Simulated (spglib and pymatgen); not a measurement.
```
CELL_PARAMETERS angstrom
      2.95516    -6.59373     0.00000
      2.95516     6.59373     0.00000
      0.00000     0.00000     5.93846
ATOMIC_POSITIONS crystal
  Pb 0.40145 0.59855 0.21910
  Pb 0.59855 0.40145 0.78090
  Pb 0.09855 0.90145 0.21910
  Pb 0.90145 0.09855 0.78090
  Br 0.75000 0.25000 0.22906
  Br 0.25000 0.75000 0.77094
  O  0.25000 0.25000 0.00000
  O  0.75000 0.75000 0.00000
  F  0.25000 0.25000 0.50000
  F  0.75000 0.75000 0.50000
```

Question: Write the same structure as an XYZ file.

Answer: 
```xyz
10
Lattice="2.9552 -6.5937 0.0000 2.9552 6.5937 0.0000 0.0000 0.0000 5.9385" Properties=species:S:1:pos:R:3 pbc="T T T"
Pb     2.9552     1.2996     1.3011
Pb     2.9552    -1.2996     4.6373
Pb     2.9552     5.2941     1.3011
Pb     2.9552    -5.2941     4.6373
Br     2.9552    -3.2969     1.3603
Br     2.9552     3.2969     4.5782
O      1.4776     0.0000     0.0000
O      4.4327     0.0000     0.0000
F      1.4776     0.0000     2.9692
F      4.4327     0.0000     2.9692
```

Structure: Materials Project mp-1206495, relaxed with DFT. Worked out with spglib and pymatgen to 0.01 Å.
